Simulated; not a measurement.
# Lattice and modes of TiN(1−x)C(x) (rocksalt type start), part 2 of 2

Aim: how do volume and zone-centre modes change with x in TiN(1−x)C(x) (rocksalt type start)?

DFT LDA, scalar-relativistic, plane waves, PAW; PAW set soft_1.

So far, highest mode at the zone centre of this cell (no LO-TO term) (cm⁻¹): step 4 (modes of this member: x = 1) 613; step 7 (Ti4CN3, x 0.25) 634.

## Step 8: First relaxation: x = 0.75

The cell for x = 0.75 and its atoms are relaxed from a typed start.

System of this step: Ti4C3N. Symmetry: Pm-3m, No. 221, cubic system. Conventional cell: a = 4.308 Å, b = 4.308 Å, c = 4.308 Å, α = 90.00°, β = 90.00°, γ = 90.00°. Nearest to C lie 6 Ti at 2.15 Å. Nearest to N lie 6 Ti at 2.15 Å. Nearest to Ti lie 2 N at 2.15 Å and 4 C at 2.15 Å. Ti has 6 C at 2.15 Å nearest. Farther neighbours and most contacts between anions are not listed.

Input file input.yaml:

```yaml
crystal:
  lattice:
    - [4.3075, 0.0, 0.0]
    - [0.0, 4.3075, 0.0]
    - [0.0, 0.0, 4.3075]
  atoms:
    - { symbol: C, position: [0.5, 0.5, 0.5] }
    - { symbol: C, position: [0.0, 0.0, 0.5] }
    - { symbol: C, position: [0.0, 0.5, 0.0] }
    - { symbol: "N", position: [0.5, 0.0, 0.0] }
    - { symbol: Ti, position: [0.0, 0.0, 0.0] }
    - { symbol: Ti, position: [0.5, 0.5, 0.0] }
    - { symbol: Ti, position: [0.5, 0.0, 0.5] }
    - { symbol: Ti, position: [0.0, 0.5, 0.5] }
kpoints:
  mp_grid: { grid: [10, 10, 10] }
hamiltonian:
  xc: lda
  pseudopotentials: { kind: paw, paw: { folder: soft_1 }, xc_functional: pbe }
scf:
  occupations: { method: methfessel_paxton, width: 0.2 }
output:
  forces: true
  stress: true
  eigenvalues: true
relax:
  adjacent_minimum: "off"
  f_tol: 0.004
  max_steps: 80
  cell: { stress_tol: 0.04 }
```

Started as:

```console
> dft run input.yaml --threads 4 --pin off --max-ram 16384MiB --backend cpu --events-out ev --progress --plain --runs-dir out
```

Numbers of over 12 decimals in the logs are rounded to 6 here.

What it wrote:

```text
[...]
Crystal: 8 atoms, lattice volume = 79.924 Å³
Basis set: ecut = 420 eV, 1551 PW (Γ)
Bands: 41, of which v1, the nominal top of the filled ones, is band 33 counted from 1 (32 counted from 0)
Symmetry: 48 space group operations
[...]
k-points: 56 of 1000
[...]
cell:  # Å, volume = 76.0448 Å³
    - [4.236656, 0, 0]
    - [0, 4.236656, 0.0]
    - [0, 0.0, 4.236656]
  atoms:
    - { symbol: C, position: [0.5, 0.5, 0.5] }
    - { symbol: C, position: [0, 0, 0.5] }
    - { symbol: C, position: [0, 0.5, 0] }
    - { symbol: N, position: [0.5, 0, 0] }
    - { symbol: Ti, position: [0, 0, 0] }
    - { symbol: Ti, position: [0.5, 0.5, 0] }
    - { symbol: Ti, position: [0.5, 0, 0.5] }
    - { symbol: Ti, position: [0, 0.5, 0.5] }
[key lines of the parts left out:]
SCF converged after 4 iterations
Free energy (F): -10914.000142 eV
Fermi energy:    15.953216 eV
P = ⅓ Tr σ = -0.0008 GPa (-0.008 kbar)
```

Elapsed: 17 s, on 4 threads of Arm Neoverse V2, shared host; peak memory 0.5 GiB; 64 s of CPU time.

Step by step:

```tsv
step	energy less that of the first step (eV)	largest force component (eV/Å)	pressure (GPa)	volume (Å³)
1	0.0000	0.0000	-13.18	79.92
2	-0.1702	0.0000	-1.28	76.41
3	-0.1722	0.0000	0.10	76.05
4	-0.1722	0.0000	0.00	76.07
5*	-0.1664	0.0000	-0.11	76.07
6	-0.1665	0.0000	0.00	76.04
7*	-0.1664	0.0000	0.00	76.04
```

Relaxation steps marked * repeat the geometry before them on a plane-wave basis chosen anew for their cell, so energy and pressure can jump there.

Forces are held to the 48 operations that the run works with; a distortion that breaks them can't arise in this run.

```tsv
conventional cell, symmetrised	before	after	change
a (Å)	4.308	4.237	-1.6 %
b (Å)	4.308	4.237	-1.6 %
c (Å)	4.308	4.237	-1.6 %
volume (Å³/atom)	9.99	9.51	-4.9 %
```

Final coordinates:

```cif
data_structure
_symmetry_space_group_name_H-M 'P 1'
_symmetry_Int_Tables_number 1
_cell_length_a 4.2367
_cell_length_b 4.2367
_cell_length_c 4.2367
_cell_angle_alpha 90.000
_cell_angle_beta 90.000
_cell_angle_gamma 90.000
_cell_volume 76.04
loop_
_atom_site_label
_atom_site_type_symbol
_atom_site_fract_x
_atom_site_fract_y
_atom_site_fract_z
_atom_site_occupancy
C1 C 0.50000 0.50000 0.50000 1
C2 C 0.00000 0.00000 0.50000 1
C3 C 0.00000 0.50000 0.00000 1
N4 N 0.50000 0.00000 0.00000 1
Ti5 Ti 0.00000 0.00000 0.00000 1
Ti6 Ti 0.50000 0.50000 0.00000 1
Ti7 Ti 0.50000 0.00000 0.50000 1
Ti8 Ti 0.00000 0.50000 0.50000 1
```

The relaxation ends at 9.51 Å³/atom.

## Step 9: A member of the series: x = 0.75

The relaxation for x = 0.75 is finished with tight tolerances.

Changes to input.yaml since step 8:

```diff
@@ -2,5 +2,5 @@
   lattice:
-    - [4.3075, 0.0, 0.0]
-    - [0.0, 4.3075, 0.0]
-    - [0.0, 0.0, 4.3075]
+    - [4.2366558518, 0.0, 0.0]
+    - [0.0, 4.2366558518, 0.0]
+    - [0.0, 0.0, 4.2366558518]
   atoms:
@@ -27,4 +27,4 @@
   adjacent_minimum: "off"
-  f_tol: 0.004
-  max_steps: 80
-  cell: { stress_tol: 0.04 }
+  f_tol: 0.001
+  max_steps: 60
+  cell: { stress_tol: 0.01 }
```

What it wrote:

```text
[...]
Crystal: 8 atoms, lattice volume = 76.045 Å³
Basis set: ecut = 420 eV, 1503 PW (Γ)
Bands: 41, of which v1, the nominal top of the filled ones, is band 33 counted from 1 (32 counted from 0)
Symmetry: 48 space group operations
[...]
k-points: 56 of 1000
[...]
cell:  # Å, volume = 76.0448 Å³
    - [4.2366558518, 0.0, 0.0]
    - [0.0, 4.2366558518, 0.0]
    - [0.0, 0.0, 4.2366558518]
  atoms:
    - { symbol: C, position: [0.5, 0.5, 0.5] }
    - { symbol: C, position: [0.0, 0.0, 0.5] }
    - { symbol: C, position: [0.0, 0.5, 0.0] }
    - { symbol: N, position: [0.5, 0.0, 0.0] }
    - { symbol: Ti, position: [0.0, 0.0, 0.0] }
    - { symbol: Ti, position: [0.5, 0.5, 0.0] }
    - { symbol: Ti, position: [0.5, 0.0, 0.5] }
    - { symbol: Ti, position: [0.0, 0.5, 0.5] }
[key lines of the parts left out:]
SCF converged after 6 iterations
Free energy (F): -10914.000142 eV
Fermi energy:    15.953216 eV
P = ⅓ Tr σ = -0.0009 GPa (-0.009 kbar)
```

The job ended after 5.9 s (4 threads; peak memory 0.48 GiB).

Little changed from the start: no atom moved by 0.005 Å and no cell edge by 0.1 %.

The forces vanish by symmetry.

## Step 10: Modes of this member: x = 0.75

The zone-centre modes follow for x = 0.75. This cell is a multiple of the primitive cell of the parent lattice, whose zone-edge modes fold onto its centre.

Changes to input.yaml since step 9:

```diff
@@ -22,9 +22,4 @@
 output:
-  forces: true
-  stress: true
   eigenvalues: true
-relax:
-  adjacent_minimum: "off"
-  f_tol: 0.001
-  max_steps: 60
-  cell: { stress_tol: 0.01 }
+phonons:
+  method: dfpt
```

What it wrote:

```text
[...]
Crystal: 8 atoms, lattice volume = 76.045 Å³
Basis set: ecut = 420 eV, 1503 PW (Γ), exchange–correlation on 60×60×60 points (8 copies of the dense FFT grid, shifted against one another)
Bands: 41, of which v1, the nominal top of the filled ones, is band 33 counted from 1 (32 counted from 0)
Symmetry: 48 space group operations
k-points: 216 of 1000 (irreducible under 8 space group operations)
[...]
k-point 1: bands = [... 29 lower, 15.1739, 15.7252, 15.7252, 15.8912, 15.8912, 15.8916, 16.0096, 17.2847, ... 4 higher]
  k-point 2: bands = [... 29 lower, 14.5976, 14.6889, 15.5446, 15.5446, 15.7873, 16.1883, 16.1883, 17.3751, ... 4 higher]
  k-point 215: bands = [... 29 lower, 12.3535, 12.5176, 12.5176, 18.4296, 18.4296, 18.4296, 18.5430, 18.5430, ... 4 higher]
[...]
ASR residual: 2.881e-5 → 0.000e0 eV/Å²; symmetrization residual: 2.503e-6 eV/Å²
[...]
[key lines of the parts left out:]
SCF converged after 11 iterations
Free energy (F): -10914.000145 eV
Fermi energy:    15.953216 eV
```

Run time: 2.1 min. Hardware: 4 threads; peak memory 2.5 GiB; 7.9 min of CPU time.

Without the LO-TO term. Patterns of degenerate modes are one choice out of their space. Modes at Γ, with each element's share of the kinetic energy:

```tsv
mode	frequency (cm⁻¹)	symmetry	C %	N %	Ti %
1	0.0	acoustic	15	6	79
2	0.0	acoustic	15	6	79
3	0.0	acoustic	15	6	79
4	302.3	T2u	3	0	97
5	302.3	T2u	3	0	97
6	302.3	T2u	3	0	97
7	305.1	T1u	1	0	99
8	305.1	T1u	1	0	99
9	305.1	T1u	1	0	99
10	368.7	T1u	1	2	97
11	368.7	T1u	1	2	97
12	368.7	T1u	1	2	97
13	520.8	T1u	2	89	8
14	520.8	T1u	2	89	8
15	520.8	T1u	2	89	8
16	572.1	T2u	97	0	3
17	572.1	T2u	97	0	3
18	572.1	T2u	97	0	3
19	580.1	T1u	84	0	16
20	580.1	T1u	84	0	16
21	580.1	T1u	84	0	16
22	617.6	T1u	96	3	1
23	617.6	T1u	96	3	1
24	617.6	T1u	96	3	1
```

With the three translations set apart, the lowest mode of the cell is real, 302 cm⁻¹, and the highest lies at 617.6 cm⁻¹.

## Step 11: All members side by side

The members are set side by side, also those not shown above.

One ordering for each x; all runs use 10×10×10 k points and Methfessel-Paxton smearing of 0.2 eV. Cells along the composition range:

```tsv
x	space group	volume (Å³/atom)	first cell vector (Å)	third cell vector (Å)
0.25	Pm-3m	9.211	4.192	4.192
0.5	P4/mmm	9.352	4.214	4.213
0.75	Pm-3m	9.506	4.237	4.237
1	Fm-3m	9.669	4.261	4.261
```

Levels at the zone centre of the cell, translations apart; modes folded in from the zone edge are among them, so a column need not follow one mode; all runs use 10×10×10 k points and Methfessel-Paxton smearing of 0.2 eV. Zone-centre values along the composition range:

```tsv
x	lowest level (cm⁻¹)	highest level (cm⁻¹)
0.25	284.7	633.7
0.5	300.3	638.9
0.75	302.3	617.6
1	304.1	612.5
```

## Step 12: Summary of results

| Item | Value |
| --- | --- |
| members | 4 |
| highest level (no LO-TO term), x = 0.25 | 633.7 cm⁻¹ |
| highest level (no LO-TO term), x = 1 | 612.5 cm⁻¹ |

The volume goes from 9.21 Å³/atom at x = 0.25 to 9.67 at x = 1. An end member is missing, so no mixing energy is given. A cell of 8 atoms repeats one ordering, while a real alloy is disordered, so its lines broaden and gaps and mixing energies differ. These are harmonic frequencies at zero temperature: anharmonic shifts, linewidths and thermal expansion are left out. With no gap, or one that is small against the smearing, the frequencies hang on the k mesh and the smearing, most of all near Kohn anomalies. The PAW files were made for PBE; the program adapts parts of them to the functional of the run, but their partial waves stay those of PBE, an approximation that was not tested in this session.

[Logs are printed without paths, hosts, clocks, repeated set-up lines and the standing remarks that a program may print on its own settings, such as how far it seeks lower states.]

[Hosts, paths, dates, database ids (printed as entryN), source tags and the programs' standing remarks are cut or masked in the printed files.]
